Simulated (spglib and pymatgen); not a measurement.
Space group Cmcm (No. 63); a = 11.271 Å, b = 6.499 Å, c = 8.788 Å, α = 90.00°, β = 90.00°, γ = 90.00°

```csv
atom,site,symmetry,x,y,z
Ho,8e,2..,0.1706,0.0000,0.0000
Ho,4b,2/m..,0.0000,0.5000,0.0000
B,8g,..m,0.1211,0.2869,0.2500
B,4c,m2m,0.0000,0.0771,0.7500
O,8g,..m,0.1093,0.0562,0.2500
O,16h,1,0.1757,0.3421,0.1076
O,8f,m..,0.0000,0.1856,0.6056
O,4c,m2m,0.0000,0.3835,0.2500
```

**Question.** How many optical modes are there at Γ, of which symmetry, and which show in IR and Raman spectra?

**Answer.** Point group mmm, 30 atoms in the primitive cell, 90 modes. Γ = 12Ag + 12B1g + 8B2g + 10B3g + 8Au + 13B1u + 15B2u + 12B3u. Acoustic: B1u + B2u + B3u. IR active: 12B1u + 14B2u + 11B3u. Raman active: 12Ag + 12B1g + 8B2g + 10B3g. Silent: 8Au. (Labels as in phonopy's character tables, standard setting.)

The structure is the DFT-relaxed one (GGA, GGA+U or r2SCAN) of Materials Project entry mp-752713. Analysis: spglib and pymatgen, 0.01 Å.
